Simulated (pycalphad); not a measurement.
All values are pycalphad results on the COST 507 light-alloy database (1999) (1 atm), not direct measurements. The data set is of 1999 and partly superseded. Diffusion is slow at the low end, where real alloys seldom reach equilibrium.

Molar enthalpy of Mg-10.78Al-8.104Cu (wt.%) in equilibrium (SER reference):

```tsv
T (°C)	H (kJ/mol)	phases
777	28.70	liquid
727	27.01	liquid
677	25.31	liquid
627	23.63	liquid
602	22.81	liquid
577	22.00	liquid
527	17.20	liquid + hcp
477	11.94	hcp + liquid + LAVES_C36
452	10.29	hcp + LAVES_C36
427	9.25	hcp + LAVES_C36 + QPHASE
377	7.35	hcp + QPHASE + LAVES_C36
327	5.82	hcp + QPHASE
277	4.42	hcp + QPHASE
227	2.98	hcp + QPHASE + TAU
177	1.48	hcp + QPHASE + TAU
127	0.04	hcp + TAU + QPHASE
77	-1.34	hcp + TAU + QPHASE
```

Cooling from 577 °C to 452 °C, across the freezing range, releases 11.7 kJ/mol, or 452 J/g. The slope is 32 J/(mol K) in the liquid and 42 J/(mol K) just below the solidus, where it includes any heat of precipitation. Liquidus 571 °C, solidus 460 °C. Changes were sought between steps of 25 K, so a narrower field can be missed.

Database names, with the compositions (at.%) that they take in these runs: LAVES_C36: Al 36 Mg 33 Cu 30; QPHASE: Al 44 Mg 37 Cu 19; TAU: Al 47 Mg 40 Cu 11-13.
